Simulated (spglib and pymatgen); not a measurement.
Total pair distribution g(r) of the ideal crystal, all pairs weighted alike, broadened by a Gaussian of σ = 0.08 Å:

(r (Å), g(r)): (1.8, 0.00); (1.9, 0.18); (2.0, 1.59); (2.1, 3.01); (2.2, 1.20); (2.3, 0.12); (2.4, 0.20); (2.5, 0.69); (2.6, 0.97); (2.7, 0.98); (2.8, 1.01); (2.9, 2.80); (3.0, 3.08); (3.1, 1.34); (3.2, 0.73); (3.3, 0.51); (3.4, 0.78); (3.5, 1.29); (3.6, 1.20); (3.7, 0.42); (3.8, 0.04); (3.9, 0.03); (4.0, 0.37); (4.1, 1.19); (4.2, 1.54); (4.3, 1.21); (4.4, 0.73); (4.5, 0.71); (4.6, 0.94); (4.7, 1.05); (4.8, 1.46); (4.9, 1.89); (5.0, 1.68); (5.1, 1.19); (5.2, 0.94); (5.3, 0.78); (5.4, 0.60); (5.5, 0.27); (5.6, 0.37); (5.7, 0.84); (5.8, 1.75); (5.9, 1.58); (6.0, 1.05)

To which candidate does the pair distribution belong?
(A) K4ZrO4, P-1 (No. 2), a = 6.5537 Å, b = 6.5606 Å, c = 9.7762 Å, α = 72.07°, β = 80.16°, γ = 67.13°
(B) Tm4Zr3O12, P-1 (No. 2), a = 6.2635 Å, b = 6.2963 Å, c = 6.4431 Å, α = 99.81°, β = 98.87°, γ = 99.45°
(C) SrZrO3, Cmcm (No. 63), a = 8.1781 Å, b = 8.2686 Å, c = 8.2527 Å, α = β = γ = 90.00°
(D) Y4Zr3O12, P-1 (No. 2), a = 6.3243 Å, b = 6.3692 Å, c = 6.5420 Å, α = 99.84°, β = 98.50°, γ = 99.62°

C, SrZrO3, Cmcm (No. 63), a = 8.1781 Å, b = 8.2686 Å, c = 8.2527 Å, α = β = γ = 90.00°

Other candidates: Tm4Zr3O12, DFT-relaxed, Materials Project mp-1216821; Y4Zr3O12, DFT-relaxed, Materials Project mp-1216160; K4ZrO4, DFT-relaxed, Materials Project mp-1211624.

Structure: Materials Project mp-3626, relaxed with DFT. Analysis: spglib and pymatgen, 0.01 Å.
